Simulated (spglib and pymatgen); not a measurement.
Space group P4/mbm (No. 127); a = b = 7.7409 Å, c = 6.5418 Å, α = β = γ = 90.00°

```json
[
 {"atom": "Cs", "site": "2a", "symmetry": "4/m..", "x": "0.0000", "y": "0.0000", "z": "0.0000"},
 {"atom": "Rb", "site": "4h", "symmetry": "m.2m", "x": "0.1781", "y": "0.3219", "z": "0.5000"},
 {"atom": "Pd", "site": "2d", "symmetry": "m.mm", "x": "0.0000", "y": "0.5000", "z": "0.0000"},
 {"atom": "F", "site": "8k", "symmetry": "..m", "x": "0.3714", "y": "0.1286", "z": "0.2159"},
 {"atom": "F", "site": "2b", "symmetry": "4/m..", "x": "0.5000", "y": "0.5000", "z": "0.5000"}
]
```

In the conventional cell, repeated periodically, the Pd atom at (0.0000, 0.5000, 0.0000) of the first cell is replaced by Sc; no atom relaxes.

Problem. Give the symmetry of the changed crystal and its independent sites.

Solution. Orthorhombic, point group mmm (order 8, from 16), Pearson symbol oS36. Sites in one of the equivalent settings:

Space group Cmmm (No. 65); a = 10.947 Å, b = 10.947 Å, c = 6.542 Å, α = 90.00°, β = 90.00°, γ = 90.00°

| atom | site | symmetry | x | y | z |
|---|---|---|---|---|---|
| Cs | 4e | ..2/m | 0.2500 | 0.2500 | 0.0000 |
| Rb | 4h | 2mm | 0.1781 | 0.5000 | 0.5000 |
| Rb | 4j | m2m | 0.5000 | 0.3219 | 0.5000 |
| Sc | 2b | mmm | 0.0000 | 0.5000 | 0.0000 |
| Pd | 2a | mmm | 0.0000 | 0.0000 | 0.0000 |
| F | 8n | m.. | 0.0000 | 0.3714 | 0.2159 |
| F | 8o | .m. | 0.1286 | 0.0000 | 0.2159 |
| F | 4f | ..2/m | 0.2500 | 0.2500 | 0.5000 |

Coordinates from mp-8202 of the Materials Project (computed, not measured). By spglib and pymatgen, symprec 0.01 Å.
